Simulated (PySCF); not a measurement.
Gas-phase reaction: trisilylamine + 4 H = H₃SiNH₂ + 2 SiH₄

Energies from PySCF, thermal terms from the rigid-rotor harmonic-oscillator model, ideal gas at 1 bar. † marks an energy on the PBE0/def2-TZVP geometry and frequencies; other levels use their own. MP2 freezes the core. 6-31G* has spherical d functions here. Open shells (unrestricted): H (multiplicity 2); the rest are closed-shell singlets. B3LYP is the form with VWN-RPA correlation. H₃SiNH₂: computed as isolated molecules; such fragments, hydroxides, amides, oligomers or adducts are transient or little studied in the gas. MP2 isn't extrapolated to the basis-set limit.

MP2/def2-TZVPP† gives ΔH°(298 K) = -718 kJ.

**Question.** What do B3LYP/def2-TZVP†, B3LYP/6-31G*, PBE/def2-TZVP† give?

**Answer.** B3LYP/def2-TZVP†: -812 kJ; B3LYP/6-31G*: -814 kJ; PBE/def2-TZVP†: -762 kJ. For scale, ΔH°(298 K) is -718 kJ at this level, -770 kJ at ωB97M-V/def2-TZVP†, and runs from -818 to -590 kJ over the 17 levels computed.
